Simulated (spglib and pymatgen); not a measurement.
A powder of Ce$_{2}$Mg$_{17}$Ru$_{4}$ is tetragonal.

Simulated powder pattern, Mo Kα, λ = 0.71073 Å (kinematic, ideal powder, no thermal factors, no anomalous dispersion; the 18 strongest lines at most, above 1 %, up to 2θ = 45°):

```json
[
 {"2θ (°)": "5.78", "I/Imax (%)": "100"},
 {"2θ (°)": "5.84", "I/Imax (%)": "85"},
 {"2θ (°)": "9.99", "I/Imax (%)": "38"},
 {"2θ (°)": "10.09", "I/Imax (%)": "78"},
 {"2θ (°)": "11.69", "I/Imax (%)": "16"},
 {"2θ (°)": "12.86", "I/Imax (%)": "51"},
 {"2θ (°)": "15.30", "I/Imax (%)": "42"},
 {"2θ (°)": "15.46", "I/Imax (%)": "18"},
 {"2θ (°)": "17.28", "I/Imax (%)": "40"},
 {"2θ (°)": "17.41", "I/Imax (%)": "20"},
 {"2θ (°)": "17.55", "I/Imax (%)": "47"},
 {"2θ (°)": "17.57", "I/Imax (%)": "61"},
 {"2θ (°)": "19.29", "I/Imax (%)": "46"},
 {"2θ (°)": "20.25", "I/Imax (%)": "18"},
 {"2θ (°)": "21.14", "I/Imax (%)": "19"},
 {"2θ (°)": "24.11", "I/Imax (%)": "39"},
 {"2θ (°)": "24.74", "I/Imax (%)": "18"},
 {"2θ (°)": "30.29", "I/Imax (%)": "17"}
]
```

Index the lines and give the lattice centring and cell parameters.

Centring I, a = b = 9.873 Å, c = 10.056 Å, α = β = γ = 90.00°. Lines: 5.78° (101), 5.84° (110), 9.99° (112), 10.09° (211), 11.69° (220), 12.86° (103), 15.30° (213), 15.46° (321), 17.28° (114), 17.41° (303), 17.55° (411), 17.57° (330), 19.29° (323), 20.25° (422), 21.14° (431)+(501), 24.11° (433)+(503), 24.74° (424), 30.29° (336). The structure behind the pattern has space group I-42m (No. 121); the lines alone need not fix it.

The structure is the DFT-relaxed one (GGA, GGA+U or r2SCAN) of Materials Project entry mp-1191224. By spglib and pymatgen, symprec 0.01 Å.
